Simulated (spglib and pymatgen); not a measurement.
Na$_{3}$Sr$_{3}$GaAs$_{4}$: hexagonal, a = 9.6922 Å, b = 9.6922 Å, c = 7.6014 Å, α = 90.00°, β = 90.00°, γ = 120.00°.

Question: Compute d for (-1 -2 3) and (3 -1 -1) and their interplanar angle.

Answer: d(-1 -2 3) = 1.980 Å, d(3 -1 -1) = 2.928 Å, angle between normals 126.1°; both lie in the zone [587].

Question: Give the spacings of the planes (213) and (3 -1 1) and the angle between them.

Answer: d(213) = 1.980 Å, d(3 -1 1) = 2.928 Å, angle between normals 41.1°; both lie in the zone [4 7 -5].

Question: Compute d for (-2 -1 3) and (-2 3 1) and their interplanar angle.

Answer: d(-2 -1 3) = 1.980 Å, d(-2 3 1) = 2.928 Å, angle between normals 77.4°; both lie in the zone [-5 -2 -4].

Structure: Materials Project mp-10097, relaxed with DFT. Worked out with spglib and pymatgen to 0.01 Å.
